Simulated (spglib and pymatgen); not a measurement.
```cif
data_Al40Fe8Ho4
_chemical_formula_sum 'Ho4 Al40 Fe8'
_space_group_name_H-M_alt 'Cmcm'
_space_group_IT_number 63
_space_group_name_Hall '-C 2c 2'
_cell_length_a 8.84180
_cell_length_b 10.06392
_cell_length_c 8.86935
_cell_angle_alpha 90.000
_cell_angle_beta 90.000
_cell_angle_gamma 90.000
loop_
_atom_site_label
_atom_site_type_symbol
_atom_site_symmetry_multiplicity
_atom_site_Wyckoff_symbol
_atom_site_fract_x
_atom_site_fract_y
_atom_site_fract_z
_atom_site_occupancy
Ho1 Ho 4 c 0.00000 0.12566 0.75000 1
Al1 Al 8 f 0.00000 0.62550 0.04937 1
Al2 Al 8 e 0.22790 0.00000 0.00000 1
Al3 Al 8 f 0.00000 0.15872 0.09699 1
Al4 Al 8 g 0.27375 0.13992 0.25000 1
Al5 Al 8 g 0.15106 0.37000 0.25000 1
Fe1 Fe 8 d 0.25000 0.25000 0.00000 1
```

Q: Do the factor-group analysis of the Γ-point phonons.

A: Point group mmm, 26 atoms in the primitive cell, 78 modes. Γ = 10Ag + 9B1g + 6B2g + 8B3g + 8Au + 12B1u + 14B2u + 11B3u. Acoustic: B1u + B2u + B3u. IR active: 11B1u + 13B2u + 10B3u. Raman active: 10Ag + 9B1g + 6B2g + 8B3g. Silent: 8Au. (Labels as in phonopy's character tables, standard setting.)

Q: State what symmetry allows for the dielectric, piezoelectric and elastic tensors.

A: 
- Point group: mmm
- Centre of inversion: yes
- Chiral (Sohncke) group: no
- Spontaneous polarisation: forbidden
- Dielectric tensor: 3 independent; non-zero ε11, ε22, ε33
- Piezoelectric tensor: all zero
- Elastic tensor: 9 independent; non-zero C11, C12, C13, C22, C23, C33, C44, C55, C66

(Cartesian frame: a along x, b in the xy plane; Voigt indices.)

Structure: Materials Project mp-1212162, relaxed with DFT. (spglib and pymatgen; tolerance 0.01 Å.)
